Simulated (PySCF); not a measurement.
Gas-phase reaction: 2 H3SiCCH + O + Si(OH)4 → Si3O3 + 2 C2H5OH

Energies from PySCF, thermal terms from the rigid-rotor harmonic-oscillator model, ideal gas at 1 bar. † marks an energy on the PBE0/def2-TZVP geometry and frequencies; other levels use their own. MP2 freezes the core. 6-31G* has spherical d functions here. Open shells (unrestricted): O (multiplicity 3); the rest are closed-shell singlets. Spin-orbit splitting is ignored; it lowers the true energy and changes the entropy of O. B3LYP is the form with VWN-RPA correlation. Si3O3: computed as isolated molecules; such fragments, hydroxides, amides, oligomers or adducts are transient or little studied in the gas. MP2 isn't extrapolated to the basis-set limit.

MP2/def2-SVP† gives ΔH°(298 K) = -595 kJ.

Task: What do ωB97M-V/def2-TZVP†, PBE/def2-TZVP†, B3LYP/6-31G* give?

Result: ωB97M-V/def2-TZVP†: -659 kJ; PBE/def2-TZVP†: -684 kJ; B3LYP/6-31G*: -696 kJ. For scale, ΔH°(298 K) is -595 kJ at this level, -659 kJ at ωB97M-V/def2-TZVP†, and runs from -1084 to -342 kJ over the 20 levels computed.
